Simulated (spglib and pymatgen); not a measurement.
Space group P6₃/mmc (No. 194); a = b = 10.812 Å, c = 3.813 Å, α = β = 90.00°, γ = 120.00°

```json
[
 {"atom": "Sc", "site": "2d", "symmetry": "-6m2", "x": "0.6667", "y": "0.3333", "z": "0.2500"},
 {"atom": "I", "site": "6h", "symmetry": "mm2", "x": "0.2151", "y": "0.4302", "z": "0.2500"}
]
```

Q: Describe the stacking of atomic layers parallel to (001) and the surface mesh of an ideal cut.

A: Surface mesh 10.812 Å × 10.812 Å, angle 120.0°, area 101.24 Å². The stacking repeats (up to a lateral shift) every 3.813 Å. Layers (atoms within 0.1 Å grouped), per mesh:

| layer | height (Å) | atoms | formal charge | gap to next (Å) |
|---|---|---|---|---|
| 1 | 0.00 | I3 Sc | 0 | 1.91 |
| 2 | 1.91 | I3 Sc | 0 | 1.91 |

With formal charges Sc +3, I -1: every layer is neutral, Tasker type I (non-polar).

Coordinates from mp-1186991 of the Materials Project (computed, not measured). (spglib and pymatgen; tolerance 0.01 Å.)
